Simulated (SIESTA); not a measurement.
## How far to go with the k-point mesh at a smearing width of 0.3 eV: Al (Fm-3m, 1 atom in the cell)

```xyz
1
Lattice="0.0000 2.0311 2.0311 2.0311 0.0000 2.0311 2.0311 2.0311 0.0000" Properties=species:S:1:pos:R:3 pbc="T T T"
Al     0.0000     0.0000     0.0000
```

Level of theory: GGA PBEsol, numerical atomic orbitals DZP, PseudoDojo PBEsol standard norm-conserving potentials (rewritten from UPF to PSML) in SIESTA.

Base settings: XC.functional = GGA; XC.authors = PBEsol; potentials = PseudoDojo PBEsol standard; PAO.BasisSize = DZP; PAO.EnergyShift = 0.01 Ry; MeshCutoff = 300 Ry; kgrid.MonkhorstPack = 12 12 12; OccupationFunction = MP; OccupationMPOrder = 0; ElectronicTemperature = 100 meV.

In this ladder: ElectronicTemperature = 300 meV.

Core times come from one kind of shared machine, to one figure; runs under 30 s give none.

The starting cell has typed, rounded lattice constants, without a prior relaxation at this level. Its lattice was rescaled by up to half a per cent. Values carry the incompleteness of an atom-centred basis.

Steps (kgrid.MonkhorstPack): 5 5 5; 6 6 6; 7 7 7; 9 9 9; 10 10 10; 13 13 13; 15 15 15; 18 18 18; 22 22 22; 27 27 27.

What is the coarsest kgrid.MonkhorstPack that holds the pressure within 0.05 GPa of the last step, with all finer ones?

15 15 15, at about 0.3 of the last step's time; the step before is off by 0.06 GPa.

What is the coarsest kgrid.MonkhorstPack that holds the free energy within 5 meV/atom of the last step, with all finer ones?

13 13 13; the step before is off by 14 meV/atom.

```tsv
kgrid.MonkhorstPack	free energy less the last step's (meV/atom)	pressure (GPa)	core time / last (rough)
5 5 5	48.98	-0.99	–
6 6 6	-60.95	-2.20	–
7 7 7	-46.48	-3.09	–
9 9 9	27.52	-2.48	–
10 10 10	13.59	-2.63	–
13 13 13	3.04	-2.75	–
15 15 15	0.89	-2.70	0.3
18 18 18	1.51	-2.70	0.4
22 22 22	-0.58	-2.69	0.8
27 27 27	0.00	-2.69	1
```
